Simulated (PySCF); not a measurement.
Gas-phase reaction: CH3SiH3 + SiH3 → CH4 + Si2H5

Method: PySCF energies (xtb for GFN2) plus ideal-gas RRHO corrections (1 bar). † marks an energy on the PBE0/def2-TZVP geometry and frequencies; other levels use their own. CCSD(T) freezes the core. 6-31G* has spherical d functions here. Open shells (unrestricted): SiH3 (multiplicity 2), Si2H5 (multiplicity 2); the rest are closed-shell singlets. GFN2 has no spin-polarisation term. B3LYP is the form with VWN-RPA correlation. Si2H5: computed as isolated molecules; such fragments, hydroxides, amides, oligomers or adducts are transient or little studied in the gas. CCSD(T) isn't extrapolated to the basis-set limit.

```tsv
level	ΔH°(298 K), kJ
B3LYP/6-31G*	[?]
B3LYP/def2-TZVP†	[?]
CCSD(T)/def2-SVP†	[?]
CCSD(T)/def2-TZVPP†	-14
GFN2-xTB	-2
HF/6-31G*	-11
PBE/def2-SVP	-25
PBE0/def2-TZVP	-22
r2SCAN/def2-TZVP†	[?]
ωB97X-V/def2-TZVP†	-15
```

Question: Some entries are withheld; supply them.

Answer: 
- B3LYP/6-31G*, ΔH°(298 K), kJ: -23
- B3LYP/def2-TZVP†, ΔH°(298 K), kJ: -16
- CCSD(T)/def2-SVP†, ΔH°(298 K), kJ: -14
- r2SCAN/def2-TZVP†, ΔH°(298 K), kJ: -20
